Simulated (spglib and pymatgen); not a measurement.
## MnGaGe in P4/nmm

Space group P4/nmm, origin choice 1 (No. 129); a = b = 3.9460 Å, c = 5.9109 Å, α = β = γ = 90.00°

```tsv
atom	site	symmetry	x	y	z
Mn	2a	-4m2	0.0000	0.0000	0.0000
Ga	2c	4mm	0.5000	0.0000	0.2962
Ge	2c	4mm	0.0000	0.5000	0.2809
```

**Question.** Do the factor-group analysis of the Γ-point phonons.

**Answer.** Point group 4/mmm, 6 atoms in the primitive cell, 18 modes. Γ = 2A1g + B1g + 3Eg + 3A2u + 3Eu. Acoustic: A2u + Eu. IR active: 2A2u + 2Eu. Raman active: 2A1g + B1g + 3Eg. Silent: none. (Labels as in phonopy's character tables, standard setting.)

Structure: Materials Project mp-1018802, relaxed with DFT. (spglib and pymatgen; tolerance 0.01 Å.)
